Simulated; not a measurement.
The Bader charge of Ti in a series of structures.

Cell A: Ti4O7 (Pmm2), 11 atoms in the cell; this is a cell whose start was taken from, or built on, an entry of a structure database, and that this text hasn't matched to a measured one; metallic (partly filled levels) with PBE; spin state with PBE: run without spin, k-point mesh 10×10×4 on the run's own vectors.
```
Ti4O7
1.0
    3.68242     0.00000     0.00000
    0.00000     3.80737     0.00000
    0.00000     0.00000     9.92384
Ti O
4 7
Direct
  0.00000   0.00000   0.00060
  0.00000   0.50000   0.24204
  0.50000   0.50000   0.50342
  0.50000   0.00000   0.74512
  0.00000   0.00000   0.20515
  0.50000   0.50000   0.31021
  0.00000   0.50000   0.04422
  0.50000   0.00000   0.95322
  0.50000   0.50000   0.70424
  0.00000   0.00000   0.79440
  0.50000   0.00000   0.54025
```

Cell B: Ti2O3 (Imm2), 5 atoms in the cell; this is a cell whose start was taken from, or built on, an entry of a structure database, and that this text hasn't matched to a measured one; metallic (partly filled levels) with PBE; spin state with PBE: run without spin, k-point mesh 10×10×10 on the run's own vectors.
```xyz
5
Lattice="0.0000 -3.8010 0.0000 3.4212 0.0000 0.0000 -1.7106 1.9005 5.1581" Properties=species:S:1:pos:R:3 pbc="T T T"
Ti     0.0000     0.0000     0.0342
Ti     0.0000    -1.9005     2.4306
O      0.0000     0.0000     2.0494
O      1.7106    -1.9005     3.2659
O      0.0000    -1.9005     0.3989
```

All numbers come from an electronic-structure code, plane waves with PAW, the program's default PAW set, cutoff 500 eV. The structures are at rest with PBE; other levels are single points on them. Neutral cells; Fermi-Dirac smearing of at most 0.05 eV in the solids, energies taken to zero width. The lattices are those relaxed with PBE, so at other levels the solids can be strained. No structure search was made; lower ones may exist. A dispersion term ran beside these levels; it doesn't touch the electrons. Electrons of density maxima off the nuclei are shared among the atoms. Mean over the atoms, with the range where they differ; positive means electrons lost.

Predict the Bader charge of Ti (e) of each cell with r2SCAN.


| system | r2SCAN |
|---|---|
| A | 2.14 (1.71 to 2.36) |
| B | 1.91 (1.65 to 2.17) |

With r2SCAN the value of A exceeds that of B by 0.23 e.
